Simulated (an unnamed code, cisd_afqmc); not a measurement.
System: AlF, charge 0, triplet. This triplet is an excited state, 3.3 eV above the singlet at CCSD(T)/cc-pV(5+d)Z (unnamed code). AlF (SMILES [Al][F], triplet).
B3LYP-D3(BJ)/def2-TZVP minimum from the unnamed code:
```
Al
F 1 1.6659
```
Charge 0, spin multiplicity 3.

Total energies in cc-pV(D+d)Z, 10 correlated electrons, 6 frozen orbitals. UHF or UKS for unpaired electrons; spin-orbit terms are left out. Cores are frozen in correlated methods. No relativity. The Monte Carlo rows (phaseless AFQMC, CISD trial, step 0.005/hartree) carry one-sigma bars that omit the constraint's bias. Outlying blocks are dropped, and bars are widened where a walk drifts. Over all cases where full CI ran beside it in this data, AFQMC minus full CI had a median of +0.1 mEh and passed +0.4 mEh in a tenth of the cases. The spin of AlF ([F][Al], triplet) was assumed, and the state is the lowest solution found for it.

```json
[
 {"method": "HF", "program": "unnamed code", "energy (Eh)": "-341.33795", "minus CCSDTQ (mEh)": "221.38"},
 {"method": "MP2", "program": "unnamed code", "energy (Eh)": "-341.55091", "minus CCSDTQ (mEh)": "8.42"},
 {"method": "CCSD", "program": "unnamed code", "energy (Eh)": "-341.55487", "minus CCSDTQ (mEh)": "4.47"},
 {"method": "CCSD(T)", "program": "unnamed code", "energy (Eh)": "-341.55855", "minus CCSDTQ (mEh)": "0.79"},
 {"method": "CCSDT(Q)", "program": "unnamed code", "energy (Eh)": "-341.55940", "minus CCSDTQ (mEh)": "-0.07"},
 {"method": "CCSDTQ", "program": "unnamed code", "energy (Eh)": "-341.55933", "minus CCSDTQ (mEh)": "0.00"},
 {"method": "AFQMC/CISD", "program": "cisd_afqmc", "energy (Eh)": "-341.5591 ± 0.0002", "minus CCSDTQ (mEh)": "0.3 ± 0.2"}
]
```

Rough core times of the unnamed code's runs on a shared machine: CCSD(T) under 20 s, CCSDT(Q) under 20 s, CCSDTQ 7 min.
